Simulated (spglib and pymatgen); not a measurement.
**MgCu4Sn: one structure**

```
MgCu4Sn
1.0
    0.00000     3.49193     3.49193
    3.49193     0.00000     3.49193
    3.49193     3.49193     0.00000
Mg Cu Sn
1 4 1
Direct
  0.25000   0.25000   0.25000
  0.62450   0.62450   0.12650
  0.62450   0.62450   0.62450
  0.12650   0.62450   0.62450
  0.62450   0.12650   0.62450
  0.00000   0.00000   0.00000
```

Task: Compute the reciprocal basis b1, b2, b3 (a_i·b_j = 2π δ_ij).

Result: rows in 1/Å:
```
-0.8997   0.8997   0.8997
 0.8997  -0.8997   0.8997
 0.8997   0.8997  -0.8997
```

Zone volume 2.913 Å⁻³.

Task: How many irreducible k-points remain of a Γ-centred 6×6×6 mesh, with time reversal?

Result: 16 of 216.

Task: Give a standard band path and its points in this reciprocal basis.

Result: One answer among several that fit: the path of Hinuma et al. (seekpath, lattice type cF2): Γ–X, X–U, K–Γ, Γ–L, L–W, W–X.

```tsv
point	k1	k2	k3
Γ	0.0000	0.0000	0.0000
X	0.5000	0.0000	0.5000
U	0.6250	0.2500	0.6250
K	0.3750	0.3750	0.7500
L	0.5000	0.5000	0.5000
W	0.5000	0.2500	0.7500
```

Coordinates from mp-3676 of the Materials Project (computed, not measured). By spglib and pymatgen, symprec 0.01 Å.
